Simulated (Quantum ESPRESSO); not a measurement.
**Convergence study of the k-point mesh for Ca2Si (I4mm, 3 atoms in the cell)**

```xyz
3
Lattice="0.0000 3.5673 3.5673 3.5673 0.0000 3.5673 3.5673 3.5673 0.0000" Properties=species:S:1:pos:R:3 pbc="T T T"
Ca     5.3510     5.3510     5.3510
Ca     1.7837     1.7837     1.7837
Si     0.0000     0.0000     0.0500
```

Method of the run: PBEsol, PseudoDojo standard norm-conserving (PBESOL) pseudopotentials (plane waves; Quantum ESPRESSO 7.5).

Base settings: ecutwfc = 70 Ry; occupations = smearing; smearing = fermi-dirac; degauss = 0.0036749 Ry; potentials = {Ca: Ca.upf, Si: Si.upf}; K_POINTS = automatic 4 4 4 0 0 0; conv_thr = 1e-10 Ry.

The second cell is the first with its lattice scaled by 0.98.

Only quantities that move along the ladder and can be compared are tabulated.

The count of work is k-points × plane waves × bands × iterations; it is no time. 

The starting cell comes from a database of computed structures (which also holds hypothetical and non-ambient phases and stackings), without a prior relaxation at this level. Its lattice was rescaled by up to half a per cent. One atom was moved a little off its site on purpose.

```tsv
K_POINTS	free energy less the last step's (meV/atom)	energy of the compressed cell less the first (meV/atom)	pressure (GPa)	largest difference of a force vector from the last step's (eV/Å)	gap on the mesh (eV)	count of work / last
automatic 2 2 2 0 0 0	220.07	6.23	-0.63	0.056	0.363	0.012
automatic 3 3 3 0 0 0	24.46	3.17	-0.89	0.002	1.026	0.016
automatic 4 4 4 0 0 0	5.00	4.90	-0.74	0.002	0.487	0.029
automatic 5 5 5 0 0 0	1.70	5.30	-0.71	0.001	0.713	0.044
automatic 6 6 6 0 0 0	0.53	5.26	-0.71	0.000	0.495	0.074
automatic 7 7 7 0 0 0	0.21	5.26	-0.71	0.000	0.612	0.099
automatic 9 9 9 0 0 0	0.04	5.24	-0.71	0.000	0.568	0.19
automatic 12 12 12 0 0 0	0.00	5.23	-0.71	0.000	0.498	0.40
automatic 14 14 14 0 0 0	0.00	5.23	-0.71	0.000	0.497	0.60
automatic 17 17 17 0 0 0	0.00	5.23	-0.71	0.000	0.518	1.0
```

Coarsest K_POINTS that holds the energy of the compressed cell less the first within 0.2 meV/atom of the last step, with all finer ones: automatic 5 5 5 0 0 0, at 0.044 of the last step's count of work; the step before is off by 0.33 meV/atom.

Coarsest K_POINTS that holds the forces within 0.02 eV/Å of the last step, with all finer ones: automatic 3 3 3 0 0 0, at 0.016 of the last step's count of work; the step before is off by 0.056 eV/Å.

The energy difference between the two cells stays within 1 meV/atom of the last step's from automatic 4 4 4 0 0 0 on, the total only from automatic 6 6 6 0 0 0 on: much of the error is common to both cells and cancels.

The gap on the mesh jumps up and down from mesh to mesh; it is no smooth measure of convergence.
